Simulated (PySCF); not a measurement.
Gas-phase reaction: 2 GeH3F + 3 F2 ⇌ 2 GeF4 + 3 H2

Method: PySCF energies (xtb for GFN2) plus ideal-gas RRHO corrections (1 bar). † marks an energy on the PBE0/def2-TZVP geometry and frequencies; other levels use their own. 6-31G* has spherical d functions here. All species are closed-shell singlets. B3LYP is the form with VWN-RPA correlation. Ge: all electrons, no relativistic terms. The harmonic model lacks anharmonicity and excited electronic states, which grow with temperature; levels with a mode under 35 cm⁻¹ are left out.

ΔH° and ΔS° at 298 K: B3LYP/6-31G* -1828 kJ, -112 J/K; B3LYP/def2-TZVP† -1879 kJ, -112 J/K; BLYP/def2-TZVP† -1809 kJ, -112 J/K; GFN2-xTB -1422 kJ, -82 J/K; HF/6-31G* -1971 kJ, -118 J/K.

### Question
With the heat capacities included, give log10 K (1 bar) at 600, 800, 1600, 1800, 2000 K from B3LYP/6-31G*, B3LYP/def2-TZVP†, BLYP/def2-TZVP†, GFN2-xTB, HF/6-31G*.

### Answer
```tsv
T (K)	B3LYP/6-31G*	B3LYP/def2-TZVP†	BLYP/def2-TZVP†	GFN2-xTB	HF/6-31G*
600	153.8	158.2	152.2	120.0	166.0
800	114.4	117.7	113.1	89.4	123.5
1600	55.4	57.1	54.8	43.7	59.9
1800	48.9	50.3	48.3	38.6	52.9
2000	43.6	45.0	43.1	34.5	47.3
```
